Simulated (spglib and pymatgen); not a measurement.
An unreduced description of a crystal follows.

```
CELL_PARAMETERS angstrom
      2.28911    -9.62970     2.10601
     11.00971     4.26491    -8.21118
     10.32225    11.96555    -5.13322
ATOMIC_POSITIONS crystal
  Ga 0.63032 0.94488 0.65334
  Ga 0.78600 0.49448 0.60374
  Ga 0.06208 0.11576 0.73246
  Ga 0.35424 0.32360 0.52462
  Ga 0.85424 0.32360 0.02462
  Ga 0.56208 0.11576 0.23246
  Ga 0.28600 0.78920 0.80902
  Ga 0.13032 0.65016 0.44806
  La 0.12039 0.30813 0.29009
  La 0.95503 0.77486 0.47781
  La 0.27019 0.95970 0.29297
  La 0.46129 0.66450 0.77927
  La 0.77019 0.66450 0.08817
  La 0.45503 0.47966 0.27301
  La 0.96129 0.95970 0.98407
  La 0.79593 0.13259 0.46563
  La 0.14613 0.47966 0.96411
  La 0.29593 0.13123 0.96699
  La 0.64613 0.77486 0.16891
  La 0.62039 0.30677 0.79145
  Ni 0.51009 0.36363 0.89681
  Ni 0.40623 0.64305 0.29295
  Ni 0.73067 0.64305 0.61739
  Ni 0.01009 0.79631 0.96413
  Ni 0.18565 0.36363 0.57237
  Ni 0.90623 0.07573 0.36027
  Ni 0.68565 0.79631 0.63969
  Ni 0.23067 0.07573 0.68471
```

Task: Reduce this cell to its standard setting and name the space group.

Result: Orthorhombic, point group mmm, Pearson symbol oP28; the primitive cell holds 28 atoms. Sites, in one of the equivalent choices of origin:

Space group Pbcm (No. 57); a = 5.7585 Å, b = 8.3214 Å, c = 13.1783 Å, α = 90.00°, β = 90.00°, γ = 90.00°

| atom | site | symmetry | x | y | z |
|---|---|---|---|---|---|
| La | 4d | ..m | 0.6622 | 0.2507 | 0.2500 |
| La | 8e | 1 | 0.1576 | 0.1024 | 0.0956 |
| Ga | 4d | ..m | 0.1722 | 0.3974 | 0.2500 |
| Ga | 4c | 2.. | 0.6461 | 0.2500 | 0.0000 |
| Ni | 8e | 1 | 0.3897 | 0.4663 | 0.0878 |

Coordinates from mp-21529 of the Materials Project (computed, not measured). Analysis: spglib and pymatgen, 0.01 Å.
